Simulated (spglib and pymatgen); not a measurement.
```yaml
crystal:
  lattice:
    - [1.99591, -6.78836, 0.00000]
    - [1.99591, 6.78836, 0.00000]
    - [0.00000, 0.00000, 10.13976]
  atoms:
    - { symbol: Ba, position: [0.25596, 0.74404, 0.25000] }
    - { symbol: Ba, position: [0.74404, 0.25596, 0.75000] }
    - { symbol: Er, position: [0.00000, 0.00000, 0.50000] }
    - { symbol: Er, position: [0.00000, 0.00000, 0.00000] }
    - { symbol: Cu, position: [0.46726, 0.53274, 0.75000] }
    - { symbol: Cu, position: [0.53274, 0.46726, 0.25000] }
    - { symbol: S, position: [0.06419, 0.93581, 0.75000] }
    - { symbol: S, position: [0.93581, 0.06419, 0.25000] }
    - { symbol: S, position: [0.37031, 0.62969, 0.56175] }
    - { symbol: S, position: [0.62969, 0.37031, 0.43825] }
    - { symbol: S, position: [0.62969, 0.37031, 0.06175] }
    - { symbol: S, position: [0.37031, 0.62969, 0.93825] }
```

### Question
Compute the reciprocal basis b1, b2, b3 (a_i·b_j = 2π δ_ij).

### Answer
rows in 1/Å:
```
 1.5740  -0.4628   0.0000
 1.5740   0.4628   0.0000
 0.0000   0.0000   0.6197
```

Zone volume 0.9028 Å⁻³.

### Question
Reduce the Γ-centred 12×12×6 Monkhorst–Pack mesh by symmetry and time reversal: how many points are left?

### Answer
172 of 864.

Coordinates from mp-14969 of the Materials Project (computed, not measured). By spglib and pymatgen, symprec 0.01 Å.
